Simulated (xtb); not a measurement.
Harmonic IR lines of one isomer of C₅H₈, unscaled. All values below come from GFN2-xTB in xtb.

wavenumber (cm⁻¹): 1147 (w), 1637 (vw), 3071 (s), 3090 (vs)

**Question.** Identify which structure gives these lines.
A) `CC1=C(C)C1`
B) `C=C/C=C/C`
C) `C1CC12CC2`
D) `C[C@]12C[C@H]1C2`

**Answer.** C, `C1CC12CC2`
